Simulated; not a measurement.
Breaking a bond: SMILES CO. The C1–H6 bond (C1 also carries H, H, O; H6 carries nothing else) is stretched with both fragments frozen at the PBE0/def2-TZVP optimised geometry.

Level of theory: the program with FIC MRCISD+Q on CASSCF(2,2)/cc-pVDZ, frozen core.

Question: Relative to R = 1.09 Å, what are the energies at R = 0.87, 2.39, 2.65, 2.94 Å?

Answer: 143.7 kJ/mol at 0.87 Å, 400.3 kJ/mol at 2.39 Å, 428.7 kJ/mol at 2.65 Å, 445.1 kJ/mol at 2.94 Å.
